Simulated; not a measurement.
C2H3AlF, SMILES `C=[CH][Al-][F]` (excited triplet; C–C–Al–F torsion 0°) (charge -1, multiplicity 3). This triplet is an excited state, 1.13 eV above the relaxed singlet at the level B3LYP/aug-cc-pVTZ // PBE0-D3(BJ)/def2-TZVPD.

Cartesian coordinates (Å):
```xyz
7

C     -1.0434    -0.2705     0.0156
C     -0.0364     0.6343     0.1579
Al     1.8747     0.4190    -0.0447
F      2.4983    -1.1148    -0.4690
H     -2.0919    -0.0091     0.1635
H     -0.8515    -1.3068    -0.2542
H     -0.3497     1.6478     0.4309
```
Charge -1, spin multiplicity 3.

Task: Give the natural occupations of the active orbitals, the CASSCF energy and the corrected energy for frozen-core fic-MRCISD+Q@CASSCF(6e,6o)/aug-cc-pVTZ // PBE0-D3(BJ)/def2-TZVPD.

Result: 
The natural occupations comes out as 1.98, 1.93, 1.00, 1.00, 0.07, 0.02 and the CASSCF energy comes out as -418.9852 Ha. The corrected energy comes out as -419.6124 Ha and the weight of the reference is 0.881.
